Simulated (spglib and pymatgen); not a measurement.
Space group I4₁/amd, origin choice 1 (No. 141); a = b = 4.5272 Å, c = 9.9753 Å, α = β = γ = 90.00°

```
atom  site  symmetry       x       y       z
----  ----  --------  ------  ------  ------
Na      4b      -4m2  0.0000  0.0000  0.5000
Tm      4a      -4m2  0.0000  0.0000  0.0000
O       8e      2mm.  0.0000  0.0000  0.2233
```

Question: Treat the ions as point charges Na +1, Tm +3, O -2: what are the Madelung potentials and the lattice sum per formula unit?

Answer: Ewald energy -96.29 eV per NaTmO2 (-9290 kJ/mol). Potentials: Na (4b) -13.15 V, Tm (4a) -30.27 V, O (8e) 22.16 V (zero of potential: the cell average). This is the point-charge term alone, without repulsion, polarisation or covalency.

Coordinates from mp-754334 of the Materials Project (computed, not measured). Analysis: spglib and pymatgen, 0.01 Å.
